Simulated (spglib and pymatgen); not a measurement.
Ag(Mo3Se4)2 structure problem

Space group R-3, hexagonal axes (No. 148); a = b = 9.8040 Å, c = 11.3804 Å, α = β = 90.00°, γ = 120.00°

```csv
atom,site,symmetry,x,y,z
Ag,3a,-3.,0.0000,0.0000,0.0000
Mo,18f,1,0.0156,0.1677,0.3982
Se,6c,3.,0.0000,0.0000,0.2222
Se,18f,1,0.0123,0.3786,0.2512
```

Q: Compute the powder pattern for Cu Kα radiation (λ = 1.54184 Å).

A: Simulated powder pattern, Cu Kα, λ = 1.54184 Å (kinematic, ideal powder, no thermal factors, no anomalous dispersion; the 30 strongest lines at most, above 1 %, up to 2θ = 90°):

| 2θ (°) | I/Imax (%) | hkl |
|---|---|---|
| 13.01 | 80 | (1 0 -1 1) |
| 18.10 | 24 | (1 1 -2 0) |
| 18.77 | 13 | (0 1 -1 2) |
| 22.35 | 15 | (0 2 -2 1) |
| 23.45 | 8.9 | (0003) |
| 28.91 | 40 | (3 -1 -2 1)+(2 1 -3 1) |
| 29.78 | 32 | (1 1 -2 3)+(2 -1 -1 3) |
| 31.61 | 45 | (3 0 -3 0) |
| 32.02 | 32 | (3 -2 -1 2)+(1 2 -3 2) |
| 38.08 | 13 | (0 2 -2 4) |
| 39.06 | 68 | (4 -3 -1 1)+(1 3 -4 1) |
| 41.06 | 44 | (0 1 -1 5) |
| 41.50 | 24 | (3 1 -4 2)+(4 -1 -3 2) |
| 42.46 | 34 | (2 1 -3 4)+(3 -1 -2 4) |
| 43.98 | 100 | (2 2 -4 3)+(4 -2 -2 3) |
| 47.35 | 22 | (5 -2 -3 1)+(3 2 -5 1) |
| 47.96 | 17 | (0006) |
| 49.46 | 37 | (5 -3 -2 2)+(2 3 -5 2) |
| 50.30 | 7.4 | (1 3 -4 4)+(4 -3 -1 4) |
| 57.32 | 37 | (3 2 -5 4)+(5 -2 -3 4) |
| 61.85 | 16 | (4 -2 -2 6)+(2 2 -4 6) |
| 66.02 | 22 | (6 0 -6 0) |
| 70.37 | 12 | (4 -3 -1 7)+(1 3 -4 7) |
| 73.63 | 8.8 | (1 6 -7 1)+(7 -6 -1 1) |
| 74.96 | 11 | (1 5 -6 5)+(6 -5 -1 5) |
| 81.06 | 11 | (5 3 -8 2)+(8 -3 -5 2) |
| 85.64 | 7.0 | (0 6 -6 6)+(6 0 -6 6) |
| 86.47 | 16 | (7 -1 -6 5)+(6 1 -7 5) |
| 86.63 | 14 | (2 2 -4 9)+(4 -2 -2 9) |
| 87.41 | 15 | (8 -5 -3 4)+(3 5 -8 4) |

Coordinates from mp-1103642 of the Materials Project (computed, not measured). By spglib and pymatgen, symprec 0.01 Å.
